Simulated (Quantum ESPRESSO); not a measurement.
# NaCl (Fm-3m): modes at Γ and the response to a field

Which modes does NaCl (Fm-3m) have at the zone centre?

Method: DFT LDA, scalar-relativistic, plane waves, PseudoDojo norm-conserving pseudopotentials, in Quantum ESPRESSO 7.5.

This is a report of a sequence of runs, with most program output left out.

The database entry behind the starting cell differs from later determinations by our own check (an axis about 0.4 % short against later determinations), so it need not match the best structure at ambient conditions.

**1. The starting structure**

The structure is cubic, space group Fm-3m (No. 225). Conventional cell: a = 5.620 Å, b = 5.620 Å, c = 5.620 Å, α = 90.00°, β = 90.00°, γ = 90.00°. Nearest to Na lie 6 Cl at 2.81 Å. Cl has 6 Na at 2.81 Å nearest. Farther neighbours and most contacts between anions are not listed.

Coordinates:

```cif
data_structure
_symmetry_space_group_name_H-M 'P 1'
_symmetry_Int_Tables_number 1
_cell_length_a 3.9739
_cell_length_b 3.9739
_cell_length_c 3.9739
_cell_angle_alpha 60.000
_cell_angle_beta 60.000
_cell_angle_gamma 60.000
_cell_volume 44.38
loop_
_atom_site_label
_atom_site_type_symbol
_atom_site_fract_x
_atom_site_fract_y
_atom_site_fract_z
_atom_site_occupancy
Na1 Na 0.00000 0.00000 0.00000 1
Cl2 Cl 0.50000 0.50000 0.50000 1
```

**2. A first look**

A cheap run with smearing and empty bands tells whether the crystal has a gap, which decides between fixed occupations and smearing later on.

probe.in reads:

```
 &control
    calculation='scf',
    prefix='x',
    outdir='./tmp',
    pseudo_dir='./pseudo',
    tprnfor=.true.,
    tstress=.true.,
    verbosity='high',
 /
 &system
    ibrav=2,
    celldm(1)=10.62026082,
    nat=2,
    ntyp=2,
    ecutwfc=97.0,
    occupations='smearing',
    smearing='gaussian',
    degauss=0.01,
 /
 &electrons
    conv_thr=1.0d-07,
    mixing_beta=0.7,
    electron_maxstep=100,
 /
ATOMIC_SPECIES
 Na     22.9898  Na.upf
 Cl     35.4500  Cl.upf
ATOMIC_POSITIONS crystal
 Na     0.000000000   0.000000000   0.000000000
 Cl     0.500000000   0.500000000   0.500000000
K_POINTS automatic
 6 6 6 0 0 0
```

Launch:

```console
$ OMP_NUM_THREADS=1 mpirun -n 4 pw.x -nk 4 -in probe.in > probe.out
```

It took 3.3 s on 4 MPI ranks of Arm Neoverse V2, shared host.

Numbers from this step:

| Item | Value |
| --- | --- |
| volume per atom | 22.19 Å³ |
| pressure | -2.181 GPa |
| gap on the k-mesh | 4.733 eV |

A gap of 4.7 eV opens on this mesh, so the crystal is taken as an insulator; the start stands at -2.2 GPa.

**3. Relaxation**

The relaxation runs at a cutoff a fifth above that of the response, since stress converges more slowly with the basis than frequencies do. Forces and stress are brought to rest with tight thresholds.

relax.in reads:

```
 &control
    calculation='vc-relax',
    prefix='x',
    outdir='./tmp',
    pseudo_dir='./pseudo',
    tprnfor=.true.,
    tstress=.true.,
    forc_conv_thr=2.0d-05,
    etot_conv_thr=1.0d-07,
    nstep=40,
 /
 &system
    ibrav=2,
    celldm(1)=10.62026082,
    nat=2,
    ntyp=2,
    ecutwfc=116,
    occupations='fixed',
    nbnd=10,
 /
 &electrons
    conv_thr=1.0d-11,
    mixing_beta=0.7,
    electron_maxstep=100,
 /
 &ions
 /
 &cell
    press_conv_thr=0.2,
 /
ATOMIC_SPECIES
 Na     22.9898  Na.upf
 Cl     35.4500  Cl.upf
ATOMIC_POSITIONS crystal
 Na     0.000000000   0.000000000   0.000000000
 Cl     0.500000000   0.500000000   0.500000000
K_POINTS automatic
 6 6 6 0 0 0
```

Launch:

```console
$ OMP_NUM_THREADS=1 mpirun -n 4 pw.x -nk 4 -in relax.in > relax.out
```

It took 33 s on 4 MPI ranks.

Relaxation path:

| step | energy less that of the first step (eV) | largest force (eV/Å) | pressure (GPa) | volume (Å³) |
| --- | --- | --- | --- | --- |
| 1 | 0.0000 | 0.0000 | -2.19 | 44.38 |
| 2 | -0.0064 | 0.0000 | -1.95 | 43.88 |
| 3 | -0.0145 | 0.0000 | -1.56 | 43.15 |
| 4 | -0.0228 | 0.0000 | -0.89 | 42.06 |
| 5 | -0.0263 | 0.0000 | 0.11 | 40.69 |
| 6 | -0.0263 | 0.0000 | -0.01 | 40.83 |
| 7 | -0.0263 | 0.0000 | 0.00 | 40.83 |
| 8 | -0.0262 | 0.0000 | 0.00 | 40.83 |

| conventional cell, symmetrised | before | after | change |
| --- | --- | --- | --- |
| a (Å) | 5.620 | 5.466 | -2.7 % |
| b (Å) | 5.620 | 5.466 | -2.7 % |
| c (Å) | 5.620 | 5.466 | -2.7 % |
| volume (Å³/atom) | 22.19 | 20.41 | -8.0 % |

Final coordinates:

```xyz
2
Lattice="-2.7330 0.0000 2.7330 0.0000 2.7330 2.7330 -2.7330 2.7330 0.0000" Properties=species:S:1:pos:R:3 pbc="T T T"
Na    0.0000    0.0000    0.0000
Cl   -2.7330    2.7330    2.7330
```

The last row of the table of steps is pw.x's closing run on a basis chosen anew for the final cell, so its energy can jump.

This step gave:

* volume per atom: 20.41 Å³
* pressure: 0.002 GPa
* gap on the k-mesh: 5.072 eV

The volume changes by -8.0 % from the cell with which this run began.

**4. Self-consistent run for the response**

The response is built on this ground state, so it is converged far tighter than an energy would need. With a gap, occupations are fixed, which also allows the response to an electric field.

scf.in reads:

```
 &control
    calculation='scf',
    prefix='x',
    outdir='./tmp',
    pseudo_dir='./pseudo',
    tprnfor=.true.,
    tstress=.true.,
 /
 &system
    ibrav=2,
    celldm(1)=10.32906397,
    nat=2,
    ntyp=2,
    ecutwfc=97.0,
    occupations='fixed',
    nbnd=10,
 /
 &electrons
    conv_thr=1.0d-12,
    mixing_beta=0.7,
    electron_maxstep=100,
 /
ATOMIC_SPECIES
 Na     22.9898  Na.upf
 Cl     35.4500  Cl.upf
ATOMIC_POSITIONS crystal
 Na     0.000000000   0.000000000   0.000000000
 Cl     0.500000000   0.500000000   0.500000000
K_POINTS automatic
 8 8 8 0 0 0
```

Launch:

```console
$ OMP_NUM_THREADS=1 mpirun -n 4 pw.x -nk 4 -in scf.in > scf.out
```

The job ended after 6.8 s (4 MPI ranks).

Numbers from this step:

```yaml
pressure: -0.002 GPa
```

The cell stands at -0.002 GPa, close enough for phonons.

**5. Linear response at Γ**

At q = 0 one unit cell holds all displacements; symmetry groups them into irreducible representations that are solved one by one. The response to a field gives ε∞ and the Born charges, which polar modes need.

ph.in reads:

```
phonons
 &inputph
    prefix='x',
    outdir='./tmp',
    fildyn='g.dyn',
    tr2_ph=1.0d-18,
    epsil=.true.,
 /
0.000000000000 0.000000000000 0.000000000000
```

Launch:

```console
$ OMP_NUM_THREADS=1 mpirun -n 4 ph.x -nk 4 -in ph.in > ph.out
```

The job ended after 1.8 min (4 MPI ranks).

Numbers from this step:

```yaml
miss_of_the_charge_sum_rule: 4.40e-4 e
largest_acoustic_frequency_at_the_zone_centre_before_the_sum_rule: 3.75 cm⁻¹
highest_optical_zone_centre_mode_no_lo_to_term: 188.5 cm⁻¹
lowest_optical_zone_centre_mode: 188.5 cm⁻¹
mean_high_frequency_dielectric_constant: 2.678
largest_born_charge_in_size_third_of_the_trace: 1.074 e
```

Born charge (rows field, columns displacement), before the sum rule (e), principal values of the symmetric part by kind of site:

| atom | atoms with these values | low | middle | high | mean |
| --- | --- | --- | --- | --- | --- |
| Na1 | 1 | 1.07 | 1.07 | 1.07 | 1.07 |
| Cl2 | 1 | -1.07 | -1.07 | -1.07 | -1.07 |

In full for Cl2:

```
-1.07  0.00  0.00
 0.00 -1.07  0.00
 0.00  0.00 -1.07
```

High-frequency dielectric tensor:

```
2.68 0.00 0.00
0.00 2.68 0.00
0.00 0.00 2.68
```

The acoustic modes at Γ come out as far as 3.8 cm⁻¹ from zero, where they should vanish, a small numerical error; the Born charges miss their sum rule by 4.4e-4 e, which is good.

**6. Zone-centre analysis**

A rigid shift of the crystal must cost nothing, but grids and finite bases break this; the acoustic sum rule is imposed before the matrix is diagonalised again. With Born charges the intensities follow, and the static dielectric tensor.

dynmat.in reads:

```
 &input
    fildyn='g.dyn',
    asr='simple',
    fileig='dynmat.eig',
    lperm=.true.,
 /
```

Launch:

```console
$ dynmat.x -in dynmat.in > dynmat.out
```

Elapsed: 0.46 s, on 1 thread.

This step gave:

- mean static dielectric constant: 5.482

Unit eigenvectors of the mass-weighted matrix after the sum rule; no LO-TO term. The modes at Γ (shares of kinetic energy by element, %):

| mode | frequency (cm⁻¹) | symmetry | Na % | Cl % |
| --- | --- | --- | --- | --- |
| 1 | 0.0 | acoustic | 39 | 61 |
| 2 | 0.0 | acoustic | 39 | 61 |
| 3 | 0.0 | acoustic | 39 | 61 |
| 4 | 188.5 | T1u | 61 | 39 |
| 5 | 188.5 | T1u | 61 | 39 |
| 6 | 188.5 | T1u | 61 | 39 |

Displacements in mode 5 (188.5 cm⁻¹), the largest set to 1:
```
Na1  0.00  0.00  1.00
Cl2  0.00  0.00 -0.65
```

Degenerate modes summed, no LO-TO term. Infrared lines, with heights relative to the strongest:

| position (cm⁻¹) | lines merged | label | IR intensity, relative |
| --- | --- | --- | --- |
| 188 | 3 | T1u | 100 |

Static dielectric tensor (ions relaxed, fixed cell):

```
5.48 0.00 0.00
0.00 5.48 0.00
0.00 0.00 5.48
```

The rule moves no optical mode by more than 0.1 cm⁻¹.

**7. Modes along a direction of q (1 0 0)**

A longitudinal polar mode sets up a macroscopic field that stiffens it; the term hangs on the direction from which q goes to zero.

dynmat.in reads:

```
 &input
    fildyn='g.dyn',
    asr='simple',
    fileig='dynmat.eig',
    q(1)=1.0,
    q(2)=0.0,
    q(3)=0.0,
 /
```

Launch:

```console
$ dynmat.x -in dynmat.in > dynmat.out
```

Wall time 0.46 s (1 thread).

Numbers from this step:

* highest mode moved by the LO-TO term: 269.7 cm⁻¹

Zone-centre frequencies as printed; negative means imaginary. Modes:

| mode | frequency (cm⁻¹) |
| --- | --- |
| 1 | 0 |
| 2 | 0 |
| 3 | 0 |
| 4 | 188.5 |
| 5 | 188.5 |
| 6 | 269.7 |

The field moves one mode, from 188 to 270 cm⁻¹; the others stay.

**8. Outcome**

```json
{"space group after relaxation": "Fm-3m", "volume per atom": "20.4 Å³", "gap on the k-mesh": "5.07 eV", "highest optical zone-centre mode (no LO-TO term)": "188.5 cm⁻¹", "highest mode moved by the LO-TO term": "269.7 cm⁻¹", "mean high-frequency dielectric constant": "2.68", "largest Born charge in size (third of the trace)": "1.07 e", "mean static dielectric constant": "5.48", "imaginary optical modes at the zone centre (no q mesh in this session)": "none"}
```

At the LDA level the optical modes of NaCl (Fm-3m) at the zone centre (no LO-TO term) lie at 188 cm⁻¹. Along the directions run, the highest mode that the macroscopic field moves lies at 270 cm⁻¹. Lattice motion raises the mean dielectric constant from 2.678 to 5.482. The Born charge of Cl is -1.074 e against a formal charge of -1, close to the ionic value. The Lyddane-Sachs-Teller relation holds: (ωLO/ωTO)² is 2.05 and ε₀/ε∞ is 2.05. These are harmonic frequencies at zero temperature: anharmonic shifts and linewidths and thermal expansion are left out.

[Host names and launcher messages were left out of these logs when they were recorded.]

[Logs are printed without paths, hosts, clocks, repeated set-up lines and the standing remarks that a program may print on its own settings, such as how far it seeks lower states.]

[Hosts, paths, dates, database ids (printed as entryN), source tags and the programs' standing remarks are cut or masked in the printed files.]
